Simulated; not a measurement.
Bond stretch in Be2, singlet.

Levels: RCCSD(T) = CCSD(T) on RHF/cc-pVDZ, frozen core; RKS-PBE = restricted PBE/cc-pVDZ run with an electronic-structure code; RKS-B3LYP = restricted B3LYP/cc-pVDZ; RKS-CAM-B3LYP = restricted CAM-B3LYP/cc-pVDZ; RCCSDT(Q) = CCSDT(Q) on RHF/cc-pVDZ, frozen core; UKS-B3LYP = unrestricted B3LYP/cc-pVDZ; UKS-CAM-B3LYP = unrestricted CAM-B3LYP/cc-pVDZ run with an electronic-structure code; UKS-PBE = unrestricted PBE/cc-pVDZ run with an electronic-structure code; NEVPT4(SD) = FIC NEVPT4(SD) on CASSCF(4,8)/cc-pVDZ, frozen core; MRCISD+Q = FIC MRCISD+Q on CASSCF(4,8)/cc-pVDZ, frozen core; FCI = full CI/cc-pVDZ, frozen core.

Cost and accuracy over the 21 points of the scan, with FCI as yardstick. Costs are rough ratios of core time on shared cores, each with its mean field (Kohn-Sham runs search longer for lower solutions than correlated ones do); the miss is the largest error against full CI of the curve after the mean shift, in mEh.

```tsv
level	relative cost	largest error
RCCSD(T)	1	0.9
RKS-PBE	1	8.4
RKS-B3LYP	1	3.5
RKS-CAM-B3LYP	2	2.4
RCCSDT(Q)	3	0.1
UKS-B3LYP	4	8.8
UKS-CAM-B3LYP	4	10.1
UKS-PBE	5	12.0
NEVPT4(SD)	8	0.8
MRCISD+Q	9	0.5
```

Costs within a factor of two of each other count as equal.

The unrestricted determinant behind UKS-B3LYP is spin-contaminated at 1.89 to 2.61 Å (<S²> up to 0.7, against 0.00 for a pure singlet). The unrestricted determinant behind UKS-CAM-B3LYP is spin-contaminated at 1.89 to 2.76 Å (<S²> up to 0.8, against 0.00 for a pure singlet). The unrestricted determinant behind UKS-PBE is spin-contaminated at 1.89 to 2.52 Å (<S²> up to 0.7, against 0.00 for a pure singlet). Also computed but left out beside FCI, since their determinant holds another spin at the minimum (<S²> over 0.7 above the pure value): UHF, UMP2, UCCSDT, UCCSDT(Q), UHF/6-31G*, UHF/STO-3G.
